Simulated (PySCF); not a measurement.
Gas-phase reaction: 2 H₂O + 2 Cl ⇌ H₂O₂ + 2 HCl

Energies from PySCF (xtb for GFN2), thermal terms from the rigid-rotor harmonic-oscillator model, ideal gas at 1 bar. 'Table' is the NASA 1993 thermochemical table (part measured, part estimated). S°(298 K) at PBE0/def2-TZVP differs from the NASA 1993 table for H₂O₂ (-8 J/mol/K); whether the harmonic model or the table's entry is off was not settled. † marks an energy on the PBE0/def2-TZVP geometry and frequencies; other levels use their own. Open shells (unrestricted): Cl (multiplicity 2, electronic degeneracy 6); the rest are closed-shell singlets. GFN2 has no spin-polarisation term. Spin-orbit splitting is ignored; it lowers the true energy and changes the entropy of Cl. No R ln 2 is added for the mirror-image form of H₂O₂. The harmonic model lacks anharmonicity and excited electronic states, which grow with temperature; levels with a mode under 35 cm⁻¹ are left out. Internal rotation in H₂O₂ is treated as a harmonic vibration of one conformer, which makes the entropy rough. Warning, point group unlike the PBE0 one: H₂O₂ (GFN2-xTB).

ΔH° and ΔS° at 298 K: table -80 kJ, -100 J/K; GFN2-xTB -156 kJ, -110 J/K; M06-2X/def2-TZVP† -89 kJ, -114 J/K; PBE/def2-TZVP† -131 kJ, -114 J/K; PBE0/def2-TZVP -100 kJ, -114 J/K; ωB97M-V/def2-TZVP† -104 kJ, -114 J/K.

**Question.** With the heat capacities included, give log10 K at 1000, 1600, 1800, 2000, 2500 K for each.

**Answer.** 
```csv
T (K),table,GFN2-xTB,M06-2X/def2-TZVP†,PBE/def2-TZVP†,PBE0/def2-TZVP,ωB97M-V/def2-TZVP†
1000,-1.2,2.3,-1.4,0.8,-0.8,-0.6
1600,-2.9,-0.7,-3.1,-1.8,-2.8,-2.6
1800,-3.2,-1.3,-3.5,-2.2,-3.1,-3.0
2000,-3.4,-1.7,-3.7,-2.6,-3.4,-3.3
2500,-3.9,-2.5,-4.2,-3.3,-3.9,-3.8
```
Ten kJ in ΔG° is worth 0.52 decades in K at 1000 K and 0.21 at 2500 K. Holding ΔH° and ΔS° at their 298 K values would give -3.5 (table), -2.5 (GFN2-xTB), -4.1 (M06-2X/def2-TZVP†) at 2500 K.
